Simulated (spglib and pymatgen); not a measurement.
Simulated powder pattern, Cu Kα, λ = 1.54184 Å (kinematic, ideal powder, no thermal factors, no anomalous dispersion; the 14 strongest lines at most, above 1 %, up to 2θ = 90°):

| 2θ (°) | I/Imax (%) |
|---|---|
| 21.45 | 12 |
| 29.53 | 23 |
| 31.47 | 69 |
| 32.27 | 29 |
| 34.12 | 36 |
| 36.73 | 100 |
| 42.25 | 56 |
| 54.14 | 26 |
| 55.39 | 18 |
| 61.29 | 18 |
| 65.42 | 13 |
| 70.53 | 13 |
| 73.63 | 25 |
| 81.01 | 14 |

### Question
Pick the candidate that matches the pattern.
A) Li3YSb2, P-3m1 (No. 164), a = b = 4.5315 Å, c = 7.1874 Å, α = β = 90.00°, γ = 120.00°
B) Zr2Sb3Pd, P-4m2 (No. 115), a = b = 3.9613 Å, c = 8.7389 Å, α = β = γ = 90.00°
C) GdZrSb, I4/mmm (No. 139), a = b = 4.3146 Å, c = 16.8005 Å, α = β = γ = 90.00°
D) YZrSb, I4/mmm (No. 139), a = b = 4.2781 Å, c = 16.6465 Å, α = β = γ = 90.00°

### Answer
D, YZrSb, I4/mmm (No. 139), a = b = 4.2781 Å, c = 16.6465 Å, α = β = γ = 90.00°

Other candidates: Zr2Sb3Pd, DFT-relaxed, Materials Project mp-1071230; GdZrSb, DFT-relaxed, Materials Project mp-1071459; Li3YSb2, DFT-relaxed, Materials Project mp-1206280.

Coordinates from mp-31438 of the Materials Project (computed, not measured). Analysis: spglib and pymatgen, 0.01 Å.
